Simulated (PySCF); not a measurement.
Gas-phase reaction: H₃SiNH₂ + SiH₂ → NH + Si₂H₆

Method: PySCF energies plus ideal-gas RRHO corrections (1 bar). † marks an energy on the PBE0/def2-TZVP geometry and frequencies; other levels use their own. MP2 freezes the core. 6-31G* has spherical d functions here. Open shells (unrestricted): NH (multiplicity 3); the rest are closed-shell singlets. B3LYP is the form with VWN-RPA correlation. H₃SiNH₂: computed as isolated molecules; such fragments, hydroxides, amides, oligomers or adducts are transient or little studied in the gas. MP2 isn't extrapolated to the basis-set limit.

| level | ΔH°(298 K), kJ |
|---|---|
| B3LYP/6-31G* | 179 |
| BLYP/def2-TZVP† | 212 |
| HF/def2-TZVP† | [?] |
| MP2/def2-TZVPP† | [?] |
| LDA/def2-TZVP† | 261 |

**Question.** Some entries are withheld; supply them.

**Answer.** 
- HF/def2-TZVP†, ΔH°(298 K), kJ: 56
- MP2/def2-TZVPP†, ΔH°(298 K), kJ: 218
